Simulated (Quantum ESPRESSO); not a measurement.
# Band energies of ScAgSe2

```
ScAgSe2
1.0
    3.85638     0.00000     0.00000
   -1.92819     3.33973     0.00000
    0.00000     0.00000     6.45537
Sc Se Ag
1 2 1
Direct
  0.00000   0.00000   0.00000
  0.33333   0.66667   0.23728
  0.66667   0.33333   0.76272
  0.00000   0.00000   0.50000
```

PBE (stringent potentials; Quantum ESPRESSO, PseudoDojo norm-conserving, 104 Ry, without SOC); path ΓMKΓALHA,LM,KH; energies in eV from the valence-band maximum.

```csv
k (1/Å),point,band 35,band 36,band 37,band 38,band 39,band 40,band 41,band 42
0.00,Γ,-1.73,-1.73,-1.07,-0.88,-0.88,1.52,1.52,1.94
0.24,,-2.49,-1.75,-1.73,-1.02,-0.51,1.45,1.72,1.98
0.59,,-3.57,-2.85,-2.01,-1.30,-0.81,1.02,2.16,2.31
0.82,,-3.48,-3.00,-2.25,-1.60,-1.37,0.92,2.35,2.51
0.94,M,-3.29,-3.06,-2.29,-1.77,-1.38,0.91,2.38,2.52
1.16,,-3.13,-3.00,-2.53,-1.74,-1.59,1.27,2.31,2.41
1.48,K,-3.06,-2.72,-2.72,-1.91,-1.91,1.49,2.39,2.39
1.70,,-3.20,-2.97,-2.46,-2.14,-1.35,1.59,2.26,2.32
2.03,,-3.41,-2.82,-1.83,-1.82,-0.40,1.56,1.78,2.33
2.24,,-2.83,-2.22,-1.66,-1.30,-0.29,1.59,1.62,2.04
2.57,Γ,-1.73,-1.73,-1.07,-0.88,-0.88,1.52,1.52,1.94
2.94,,-2.74,-2.37,-2.37,-0.11,-0.11,1.38,1.38,1.52
3.06,A,-3.06,-2.45,-2.45,0.00,0.00,1.35,1.35,1.45
3.16,,-3.25,-2.43,-2.26,-0.28,-0.10,1.35,1.45,1.60
3.47,,-3.01,-2.36,-2.18,-1.39,-0.74,1.01,1.91,2.13
3.68,,-3.22,-2.55,-2.49,-1.11,-0.89,0.72,1.92,2.33
4.00,L,-3.04,-2.97,-2.74,-0.86,-0.55,0.48,2.36,2.48
4.32,,-3.10,-3.04,-2.99,-1.37,-0.91,1.23,2.23,2.25
4.54,H,-3.13,-3.13,-3.12,-1.20,-1.20,1.71,2.05,2.05
4.81,,-3.29,-2.87,-2.75,-1.30,-1.24,1.56,1.66,2.43
4.99,,-3.22,-2.73,-2.14,-1.60,-1.23,1.42,1.56,2.45
5.26,,-3.16,-2.41,-1.61,-1.58,-0.87,1.46,1.56,2.28
5.54,,-3.21,-2.44,-2.29,-0.21,-0.08,1.39,1.39,1.57
5.63,A,-3.06,-2.45,-2.45,0.00,0.00,1.35,1.35,1.45
5.63,L,-3.04,-2.97,-2.74,-0.86,-0.55,0.48,2.36,2.48
5.92,,-3.37,-2.94,-2.48,-1.36,-1.17,0.80,2.38,2.51
6.11,M,-3.29,-3.06,-2.29,-1.77,-1.38,0.91,2.38,2.52
6.11,K,-3.06,-2.72,-2.72,-1.91,-1.91,1.49,2.39,2.39
6.31,,-3.11,-2.91,-2.91,-1.61,-1.61,1.59,2.24,2.24
6.60,H,-3.13,-3.13,-3.12,-1.20,-1.20,1.71,2.05,2.05
```

The PBE gap is indirect, 0.48 eV, from A to L; the smallest direct gap is 1.03 eV.

Spin-orbit splittings are left out.

Geometry relaxed with PBEsol.

The structure is a Materials Project entry; no match was found in the copy of COD used, and its stability was not checked.
